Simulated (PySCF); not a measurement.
Gas-phase reaction: GeH4 + GeCl2 + Cl2 = 2 GeH2Cl2

Energies from PySCF (xtb for GFN2), thermal terms from the rigid-rotor harmonic-oscillator model, ideal gas at 1 bar. † marks an energy on the PBE0/def2-TZVP geometry and frequencies; other levels use their own. MP2 and CCSD(T) freeze the core. 6-31G* has spherical d functions here. All species are closed-shell singlets. B3LYP is the form with VWN-RPA correlation. Ge: all electrons, no relativistic terms. MP2 isn't extrapolated to the basis-set limit. CCSD(T) isn't extrapolated to the basis-set limit.

| level | ΔH°(298 K), kJ |
|---|---|
| B3LYP/6-31G* | -316 |
| BLYP/def2-TZVP† | [?] |
| CCSD(T)/def2-SVP† | [?] |
| GFN2-xTB | -234 |
| M06-2X/def2-TZVP† | -376 |
| MP2/def2-SVP† | [?] |
| MP2/def2-TZVPP† | [?] |
| r2SCAN/def2-TZVP† | -357 |

Question: What belongs in the gaps?

Answer: 
- BLYP/def2-TZVP†, ΔH°(298 K), kJ: -273
- CCSD(T)/def2-SVP†, ΔH°(298 K), kJ: -367
- MP2/def2-SVP†, ΔH°(298 K), kJ: -400
- MP2/def2-TZVPP†, ΔH°(298 K), kJ: -392
